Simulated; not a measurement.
Input for the program: R-B3LYP-D3(BJ)/def2-TZVP on CH6O2Si (SMILES C[SiH](O)O).

Input for the program:
```yaml
crystal:
  periodic: [false, false, false]
  atoms:
    - {symbol: C, position_ang: [1.36047517, 0.01576291, -0.19588023]}
    - {symbol: Si, position_ang: [-0.44732008, 0.11319819, 0.35436855]}
    - {symbol: O, position_ang: [-1.34936851, -1.14517155, -0.17783085]}
    - {symbol: O, position_ang: [-1.09215298, 1.42862930, -0.33868496]}
    - {symbol: H, position_ang: [1.44185255, -0.13533255, -1.26889903]}
    - {symbol: H, position_ang: [1.88675796, 0.93259314, 0.04542263]}
    - {symbol: H, position_ang: [1.88392894, -0.80004669, 0.29487871]}
    - {symbol: H, position_ang: [-0.56766200, 0.19149022, 1.81207286]}
    - {symbol: H, position_ang: [-1.09405662, -2.03979814, 0.02135644]}
    - {symbol: H, position_ang: [-2.02245444, 1.43867517, -0.54680410]}
basis:
  gaussian:
    orbitals: def2-TZVP
hamiltonian:
  xc: b3lyp
  dispersion: d3bj
relax: {f_tol: 0.003, max_steps: 120}
scf: {lower_state_search: off}
```

Program output:

```
WARN dft: RAYON_NUM_THREADS=1 ignored (pool sized by the plan → 1); use --threads N
Functional definition: B3LYP
these checks for a lower state are left out or cut short: stability, starts, cluster_reference, orbital_swaps, neighbouring_geometries, increment
integrals: 0.07 GiB planned
1007 factors; their error is unknown
mean field: 0.69 GiB planned
mean field evaluation 1: about -13098.5652 eV, gradient 9.1e1 eV
mean field evaluation 2: about -13078.9035 eV, gradient 1.3e2 eV
mean field evaluation 4: about -13112.7184 eV, gradient 6.7e0 eV
mean field evaluation 8: about -13112.8157 eV, gradient 1.1e-1 eV
mean field evaluation 16: about -13112.8417 eV, gradient 4.0e-3 eV
mean field -13112.84166079 eV, -481.8880428307 hartree, gradient 3.0e-6 eV, S^2 0.000000; 0 other end points of the search recorded, 0 dependent functions left out
the calculation of the forces begins
reference -13112.84191365 eV, -481.8880521231 hartree; 21, 21 occupied and 145, 145 virtual orbitals, 1007 factors
relax step   1: F+E_penalty+E_count = -13113.14245573 eV  Δ(F+E_penalty+E_count) = +0.000e0 eV  max|allowed force component| = 9.584e-1 eV/Å  Δτ_max = 0.0000 Å  (18 SCF iters, accepted)
these checks for a lower state are left out or cut short: stability, starts, cluster_reference, orbital_swaps, neighbouring_geometries, increment
integrals: 0.07 GiB planned
1007 factors; their error is unknown
mean field: 0.69 GiB planned
mean field -13112.87212482 eV, -481.8891623632 hartree, gradient 1.0e-6 eV, S^2 0.000000; 0 other end points of the search recorded, 0 dependent functions left out
the calculation of the forces begins
reference -13112.87237741 eV, -481.8891716456 hartree; 21, 21 occupied and 145, 145 virtual orbitals, 1007 factors
relax step   2: F+E_penalty+E_count = -13113.17321718 eV  Δ(F+E_penalty+E_count) = -3.076e-2 eV  max|allowed force component| = 5.513e-1 eV/Å  Δτ_max = 0.0405 Å  (21 SCF iters, accepted)
these checks for a lower state are left out or cut short: stability, starts, cluster_reference, orbital_swaps, neighbouring_geometries, increment
integrals: 0.07 GiB planned
1007 factors; their error is unknown
mean field: 0.69 GiB planned
mean field evaluation 32: about -13112.8807 eV, gradient 9.0e-5 eV
mean field -13112.88067273 eV, -481.8894764930 hartree, gradient 1.0e-6 eV, S^2 0.000000; 0 other end points of the search recorded, 0 dependent functions left out
the calculation of the forces begins
reference -13112.88092551 eV, -481.8894857826 hartree; 21, 21 occupied and 145, 145 virtual orbitals, 1007 factors
relax step   3: F+E_penalty+E_count = -13113.18192206 eV  Δ(F+E_penalty+E_count) = -8.705e-3 eV  max|allowed force component| = 8.742e-2 eV/Å  Δτ_max = 0.0236 Å  (21 SCF iters, accepted)
these checks for a lower state are left out or cut short: stability, starts, cluster_reference, orbital_swaps, neighbouring_geometries, increment
integrals: 0.07 GiB planned
1007 factors; their error is unknown
mean field: 0.69 GiB planned
mean field -13112.88285006 eV, -481.8895565085 hartree, gradient 1.3e-6 eV, S^2 0.000000; 0 other end points of the search recorded, 0 dependent functions left out
the calculation of the forces begins
reference -13112.88310175 eV, -481.8895657578 hartree; 21, 21 occupied and 145, 145 virtual orbitals, 1007 factors
relax step   4: F+E_penalty+E_count = -13113.18437184 eV  Δ(F+E_penalty+E_count) = -2.450e-3 eV  max|allowed force component| = 5.616e-1 eV/Å  Δτ_max = 0.0847 Å  (20 SCF iters, accepted)
these checks for a lower state are left out or cut short: stability, starts, cluster_reference, orbital_swaps, neighbouring_geometries, increment
integrals: 0.07 GiB planned
1007 factors; their error is unknown
mean field: 0.69 GiB planned
mean field -13112.88498019 eV, -481.8896347894 hartree, gradient 1.0e-6 eV, S^2 0.000000; 0 other end points of the search recorded, 0 dependent functions left out
the calculation of the forces begins
reference -13112.88523187 eV, -481.8896440385 hartree; 21, 21 occupied and 145, 145 virtual orbitals, 1007 factors
relax step   5: F+E_penalty+E_count = -13113.18640868 eV  Δ(F+E_penalty+E_count) = -2.037e-3 eV  max|allowed force component| = 6.614e-1 eV/Å  Δτ_max = 0.0414 Å  (20 SCF iters, accepted)
these checks for a lower state are left out or cut short: stability, starts, cluster_reference, orbital_swaps, neighbouring_geometries, increment
integrals: 0.07 GiB planned
1007 factors; their error is unknown
mean field: 0.69 GiB planned
mean f
[...]
ncrement
integrals: 0.07 GiB planned
1007 factors; their error is unknown
mean field: 0.69 GiB planned
mean field -13112.90461539 eV, -481.8903563695 hartree, gradient 1.2e-6 eV, S^2 0.000000; 0 other end points of the search recorded, 0 dependent functions left out
the calculation of the forces begins
reference -13112.90486912 eV, -481.8903656941 hartree; 21, 21 occupied and 145, 145 virtual orbitals, 1007 factors
relax step  34: F+E_penalty+E_count = -13113.20463153 eV  Δ(F+E_penalty+E_count) = +9.421e-6 eV  max|allowed force component| = 1.543e-2 eV/Å  Δτ_max = 0.0116 Å  (20 SCF iters, rejected (line search))
these checks for a lower state are left out or cut short: stability, starts, cluster_reference, orbital_swaps, neighbouring_geometries, increment
integrals: 0.07 GiB planned
1007 factors; their error is unknown
mean field: 0.69 GiB planned
mean field evaluation 256: about -13112.9045 eV, gradient 3.2e-1 eV
mean field -13112.90463276 eV, -481.8903570080 hartree, gradient 1.1e-6 eV, S^2 0.000000; 0 other end points of the search recorded, 0 dependent functions left out
the calculation of the forces begins
reference -13112.90488658 eV, -481.8903663355 hartree; 21, 21 occupied and 145, 145 virtual orbitals, 1007 factors
relax step  35: F+E_penalty+E_count = -13113.20464443 eV  Δ(F+E_penalty+E_count) = -3.481e-6 eV  max|allowed force component| = 3.145e-3 eV/Å  Δτ_max = 0.0049 Å  (21 SCF iters, accepted)
these checks for a lower state are left out or cut short: stability, starts, cluster_reference, orbital_swaps, neighbouring_geometries, increment
integrals: 0.07 GiB planned
1007 factors; their error is unknown
mean field: 0.69 GiB planned
mean field -13112.90464025 eV, -481.8903572832 hartree, gradient 1.1e-6 eV, S^2 0.000000; 0 other end points of the search recorded, 0 dependent functions left out
the calculation of the forces begins
reference -13112.90489398 eV, -481.8903666078 hartree; 21, 21 occupied and 145, 145 virtual orbitals, 1007 factors
relax step  36: F+E_penalty+E_count = -13113.20464805 eV  Δ(F+E_penalty+E_count) = -3.617e-6 eV  max|allowed force component| = 3.679e-3 eV/Å  Δτ_max = 0.0073 Å  (21 SCF iters, accepted)
these checks for a lower state are left out or cut short: stability, starts, cluster_reference, orbital_swaps, neighbouring_geometries, increment
integrals: 0.07 GiB planned
1007 factors; their error is unknown
mean field: 0.69 GiB planned
mean field -13112.90464453 eV, -481.8903574406 hartree, gradient 1.1e-6 eV, S^2 0.000000; 0 other end points of the search recorded, 0 dependent functions left out
the calculation of the forces begins
reference -13112.90489813 eV, -481.8903667601 hartree; 21, 21 occupied and 145, 145 virtual orbitals, 1007 factors
relax step  37: F+E_penalty+E_count = -13113.20464731 eV  Δ(F+E_penalty+E_count) = +7.337e-7 eV  max|allowed force component| = 1.261e-2 eV/Å  Δτ_max = 0.0115 Å  (21 SCF iters, rejected (line search))
these checks for a lower state are left out or cut short: stability, starts, cluster_reference, orbital_swaps, neighbouring_geometries, increment
integrals: 0.07 GiB planned
1007 factors; their error is unknown
mean field: 0.69 GiB planned
mean field -13112.90464779 eV, -481.8903575601 hartree, gradient 1.1e-6 eV, S^2 0.000000; 0 other end points of the search recorded, 0 dependent functions left out
the calculation of the forces begins
reference -13112.90490148 eV, -481.8903668832 hartree; 21, 21 occupied and 145, 145 virtual orbitals, 1007 factors
relax step  38: F+E_penalty+E_count = -13113.20464768 eV  Δ(F+E_penalty+E_count) = +3.682e-7 eV  max|allowed force component| = 8.028e-3 eV/Å  Δτ_max = 0.0055 Å  (21 SCF iters, rejected (line search))
these checks for a lower state are left out or cut short: stability, starts, cluster_reference, orbital_swaps, neighbouring_geometries, increment
integrals: 0.07 GiB planned
1007 factors; their error is unknown
mean field: 0.69 GiB planned
mean field evaluation 288: about -13112.9046 eV, gradient 1.1e-6 eV
mean field -13112.90464204 eV, -481.8903573491 hartree, gradient 1.1e-6 eV, S^2 0.000000; 0 other end points of the search recorded, 0 dependent functions left out
the calculation of the forces begins
reference -13112.90489575 eV, -481.8903666725 hartree; 21, 21 occupied and 145, 145 virtual orbitals, 1007 factors
relax step  39: F+E_penalty+E_count = -13113.20465006 eV  Δ(F+E_penalty+E_count) = -2.016e-6 eV  max|allowed force component| = 1.805e-3 eV/Å  Δτ_max = 0.0026 Å  (21 SCF iters, accepted)
these checks for a lower state are left out or cut short: stability, starts, cluster_reference, orbital_swaps, neighbouring_geometries, increment
integrals: 0.07 GiB planned
1007 factors; their error is unknown
mean field: 0.69 GiB planned
mean field -13112.90448990 eV, -481.8903517579 hartree, gradient 1.1e-6 eV, S^2 0.000000; 0 other end points of the search recorded, 0 dependent functions left out
the calculation of the forces begins
reference -13112.90474312 eV, -481.8903610635 hartree; 21, 21 occupied and 145, 145 virtual orbitals, 1007 factors
relax step  40: F+E_penalty+E_count = -13113.20448721 eV  Δ(F+E_penalty+E_count) = +1.629e-4 eV  max|allowed force component| = 7.946e-2 eV/Å  Δτ_max = 0.0357 Å  (20 SCF iters, rejected (line search))
these checks for a lower state are left out or cut short: stability, starts, cluster_reference, orbital_swaps, neighbouring_geometries, increment
integrals: 0.07 GiB planned
1007 factors; their error is unknown
mean field: 0.69 GiB planned
mean field -13112.90464681 eV, -481.8903575243 hartree, gradient 1.2e-6 eV, S^2 0.000000; 0 other end points of the search recorded, 0 dependent functions left out
the calculation of the forces begins
reference -13112.90490039 eV, -481.8903668432 hartree; 21, 21 occupied and 145, 145 virtual orbitals, 1007 factors
relax step  41: F+E_penalty+E_count = -13113.20465103 eV  Δ(F+E_penalty+E_count) = -9.621e-7 eV  max|allowed force component| = 5.833e-3 eV/Å  Δτ_max = 0.0088 Å  (20 SCF iters, accepted)
these checks for a lower state are left out or cut short: stability, starts, cluster_reference, orbital_swaps, neighbouring_geometries, increment
integrals: 0.07 GiB planned
1007 factors; their error is unknown
mean field: 0.69 GiB planned
mean field -13112.90464706 eV, -481.8903575333 hartree, gradient 1.1e-6 eV, S^2 0.000000; 0 other end points of the search recorded, 0 dependent functions left out
the calculation of the forces begins
reference -13112.90490062 eV, -481.8903668518 hartree; 21, 21 occupied and 145, 145 virtual orbitals, 1007 factors
relax step  42: F+E_penalty+E_count = -13113.20465213 eV  Δ(F+E_penalty+E_count) = -1.101e-6 eV  max|allowed force component| = 2.834e-3 eV/Å  Δτ_max = 0.0008 Å  (21 SCF iters, accepted)
Total energy: -13113.20490570 eV, -481.9013918348 hartree
Atom 0 at     1.407931     0.075467    -0.213846 Å, force    -0.000207    -0.000038    -0.000456 eV/Å
Atom 1 at    -0.380209     0.027735     0.259516 Å, force     0.000530    -0.000271    -0.000089 eV/Å
Atom 2 at    -1.067429    -1.367164    -0.302200 Å, force    -0.001648    -0.000706     0.002834 eV/Å
Atom 3 at    -1.065066     1.355543    -0.435515 Å, force    -0.000648    -0.000347     0.000410 eV/Å
Atom 4 at     1.514213    -0.018817    -1.296573 Å, force     0.000236     0.000020    -0.000063 eV/Å
Atom 5 at     1.867831     1.017012     0.091531 Å, force    -0.000011     0.000075    -0.000020 eV/Å
Atom 6 at     1.955379    -0.744548     0.254420 Å, force    -0.000167     0.000032     0.000063 eV/Å
Atom 7 at    -0.588279     0.058200     1.731631 Å, force    -0.000338     0.000092    -0.000104 eV/Å
Atom 8 at    -1.626888    -1.867375     0.295040 Å, force     0.001588     0.001087    -0.002385 eV/Å
Atom 9 at    -2.017481     1.463947    -0.384004 Å, force     0.000666     0.000055    -0.000188 eV/Å
Dipole moment:    -0.249767    -0.120459     0.263985 e Å
Checks for a lower state left out: stability, starts, cluster_reference, orbital_swaps, neighbouring_geometries, increment
```

The run converged.

Cost: about 100 core-seconds (a rough figure).
